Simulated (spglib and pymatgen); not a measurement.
# PdAuO$_{2}$ in C2/m

Space group C2/m (No. 12); a = 12.453 Å, b = 3.046 Å, c = 6.180 Å, α = γ = 90.00°, β = 108.63°

```
atom  site  symmetry       x       y       z
----  ----  --------  ------  ------  ------
Pd      2c       2/m  0.5000  0.5000  0.5000
Pd      2b       2/m  0.0000  0.5000  0.0000
Au      4i         m  0.2668  0.0000  0.2148
O       4i         m  0.4395  0.0000  0.2750
O       4i         m  0.0995  0.0000  0.1643
```

Problem. Decompose the zone-centre vibrations into irreducible representations and say which are IR or Raman active.

Solution. Point group 2/m, 8 atoms in the primitive cell, 24 modes. Γ = 6Ag + 3Bg + 5Au + 10Bu. Acoustic: Au + 2Bu. IR active: 4Au + 8Bu. Raman active: 6Ag + 3Bg. Silent: none. (Labels as in phonopy's character tables, standard setting.)

Structure: Materials Project mp-997090, relaxed with DFT. Worked out with spglib and pymatgen to 0.01 Å.
